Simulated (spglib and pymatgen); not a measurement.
## Dy(SiIr)2 structure problem

```yaml
crystal:
  lattice:
    - [-2.03231, 2.03231, 4.95411]
    - [2.03231, -2.03231, 4.95411]
    - [2.03231, 2.03231, -4.95411]
  atoms:
    - { symbol: Dy, position: [0.00000, 0.00000, 0.00000] }
    - { symbol: Si, position: [0.62165, 0.62165, 0.00000] }
    - { symbol: Si, position: [0.37835, 0.37835, 0.00000] }
    - { symbol: Ir, position: [0.75000, 0.25000, 0.50000] }
    - { symbol: Ir, position: [0.25000, 0.75000, 0.50000] }
```

**Question.** Give the reciprocal lattice vectors (with 2π) and the volume of the Brillouin zone.

**Answer.** rows in 1/Å:
```
0.0000  1.5458  0.6341
1.5458  0.0000  0.6341
1.5458  1.5458  0.0000
```

Zone volume 3.031 Å⁻³.

**Question.** Reduce the Γ-centred 12×12×12 Monkhorst–Pack mesh by symmetry and time reversal: how many points are left?

**Answer.** 163 of 1728.

**Question.** Give a standard band path and its points in this reciprocal basis.

**Answer.** This is not unique; one that fits is the path of Hinuma et al. (seekpath, lattice type tI2): Γ–X, X–P, P–N, N–Γ, Γ–M, M–S, S_0–Γ, X–R, G–M.

```csv
point,k1,k2,k3
Γ,0.0000,0.0000,0.0000
X,0.0000,0.0000,0.5000
P,0.2500,0.2500,0.2500
N,0.0000,0.5000,0.0000
M,0.5000,0.5000,-0.5000
S,0.2921,0.7079,-0.2921
S_0,-0.2921,0.2921,0.2921
R,-0.0841,0.0841,0.5000
G,0.5000,0.5000,-0.0841
```

The structure is the DFT-relaxed one (GGA, GGA+U or r2SCAN) of Materials Project entry mp-4065. By spglib and pymatgen, symprec 0.01 Å.
